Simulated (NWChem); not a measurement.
```
                SMILES    formula  geometry optimised at
-  -------------------  ---------  ---------------------
A   [CH3][Al]([F])[Cl]   CH3AlClF          PBE0/def2-SVP
B   [CH3][Al]([Cl])[I]   CH3AlClI          PBE0/def2-SVP
C  [CH3][Al]([Cl])[Br]  CH3AlBrCl          PBE0/def2-SVP
D       [CH3][AlH][Cl]    CH4AlCl          PBE0/def2-SVP
```

Q: Rank by vertical ionisation energy (ΔSCF), lowest first, as NWChem gives it at B3LYP/def2-SVP; def2 core potentials past Kr.

A: B (9.87 eV), D (10.25 eV), C (10.49 eV), A (11.14 eV)
